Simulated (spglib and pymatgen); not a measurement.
Total pair distribution g(r) of the ideal crystal, all pairs weighted alike, broadened by a Gaussian of σ = 0.08 Å:

(r (Å), g(r)): (0.7, 0.00); (0.8, 0.06); (0.9, 0.82); (1.0, 2.34); (1.1, 1.43); (1.2, 0.19); (1.3, 0.01); (1.4, 0.00); (1.5, 0.13); (1.6, 0.95); (1.7, 2.09); (1.8, 2.24); (1.9, 1.02); (2.0, 0.13); (2.1, 0.00); (2.2, 0.00); (2.3, 0.02); (2.4, 0.33); (2.5, 1.52); (2.6, 2.07); (2.7, 1.69); (2.8, 1.56); (2.9, 0.96); (3.0, 0.99); (3.1, 0.96); (3.2, 0.57); (3.3, 0.89); (3.4, 0.92); (3.5, 1.22); (3.6, 1.22); (3.7, 0.90); (3.8, 0.88); (3.9, 1.28); (4.0, 1.49); (4.1, 1.21); (4.2, 1.10); (4.3, 0.89); (4.4, 0.65); (4.5, 0.61); (4.6, 0.74); (4.7, 0.60); (4.8, 0.68); (4.9, 1.30); (5.0, 1.64); (5.1, 1.42); (5.2, 1.10); (5.3, 0.94); (5.4, 0.68); (5.5, 0.72); (5.6, 0.85); (5.7, 1.13); (5.8, 1.31); (5.9, 0.84); (6.0, 0.70)

Question: Which structure gives this pair distribution?
A. CsH4NF2, Pnma (No. 62), a = 7.3882 Å, b = 4.2017 Å, c = 13.7462 Å, α = β = γ = 90.00°
B. AlH4NF4, P4₂/mbc (No. 135), a = b = 5.0146 Å, c = 12.6172 Å, α = β = γ = 90.00°
C. SiH8(NF3)2, P6₃mc (No. 186), a = b = 5.9389 Å, c = 9.6209 Å, α = β = 90.00°, γ = 120.00°
D. GaH6N2F3, C2/m (No. 12), a = 10.0610 Å, b = 4.0287 Å, c = 7.1009 Å, α = γ = 90.00°, β = 133.15°

Answer: B, AlH4NF4, P4₂/mbc (No. 135), a = b = 5.0146 Å, c = 12.6172 Å, α = β = γ = 90.00°

Other candidates: GaH6N2F3, DFT-relaxed, Materials Project mp-1224894; CsH4NF2, DFT-relaxed, Materials Project mp-1198073; SiH8(NF3)2, DFT-relaxed, Materials Project mp-759722.

Structure: Materials Project mp-696815, relaxed with DFT. (spglib and pymatgen; tolerance 0.01 Å.)
